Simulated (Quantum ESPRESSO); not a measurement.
## A worked fit of the energy against the cutoff, with one run withheld: CsBr (P4mm, 2 atoms in the cell)

```
CsBr
1.0
    4.26855     0.00000     0.00000
    0.00000     4.26855     0.00000
    0.00000     0.00000     4.26855
Cs Br
1 1
Direct
  0.00000   0.00000   0.01171
  0.50000   0.50000   0.50000
```

Method: PBE, PseudoDojo standard norm-conserving (PBE) pseudopotentials (plane waves; Quantum ESPRESSO).

Base settings: ecutwfc = 50 Ry; occupations = smearing; smearing = fermi-dirac; degauss = 0.00147 Ry; potentials = {Cs: Cs.upf, Br: Br.upf}; K_POINTS = automatic 3 3 3 0 0 0; conv_thr = 1e-10 Ry.

The last step of the ladder, which sets the zero, is ecutwfc = 120 Ry.

The starting cell has typed, rounded lattice constants, without a prior relaxation at this level. Its lattice was rescaled by up to half a per cent. One atom was moved a little off its site on purpose.

An empirical form for the window shown: the miss falls exponentially with the largest wave vector, which goes as √cutoff: ln(ΔF) = a + b·√cutoff.

| ecutwfc | √cutoff (√Ry) | F less the last step's (meV/atom) | ln of it |
|---|---|---|---|
| 17.5 Ry | 4.183 | 1415.88 | 7.256 |
| 20 Ry | 4.472 | 761.52 | 6.635 |
| 22 Ry | 4.690 | ? | ? |
| 25 Ry | 5.000 | 196.08 | 5.279 |
| 28 Ry | 5.292 | 79.26 | 4.373 |

Task: Fit the line to the 4 rows given and predict the withheld one.

Result: Means: x̄ = 4.7368, ȳ = 5.8858. Σ(x − x̄)(y − ȳ) = -1.957 and Σ(x − x̄)² = 0.7543, so b = -2.594 and a = ȳ − b·x̄ = 18.173; ΔF halves for each 0.27 in √cutoff. The largest residual of the fitted rows is 0.076. At x = 4.690 the line gives 6.007, that is 406 meV/atom. The run gave 436.69 meV/atom, a miss of 30.69 meV/atom (7 %). The table is a window of a longer ladder. The rows were chosen because the form fits them, the withheld one included, so this shows the method and is no test of the form.

Left out of this page: 10 runs of the series outside the window shown, repeating another row's setting, or not comparable.
